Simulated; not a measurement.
Input:

Input for the program:
```yaml
crystal:
  periodic: [false, false, false]
  atoms:
    - {symbol: Si, position_ang: [-0.00000000, -0.00000000, -0.63346213]}
    - {symbol: F, position_ang: [0.00000000, 0.00000000, 0.98538554]}
basis:
  gaussian:
    orbitals: def2-TZVPD
hamiltonian:
  xc: {name: PBE-QIDH}
magnetization: {spin_polarized: true, initial_magnetization: 1}
correlation: {electrons: outside_noble_gas}
```

Predict the final energy.

-389.04542 Eh (PBE-QIDH/def2-TZVPD). The basis has 83 functions.
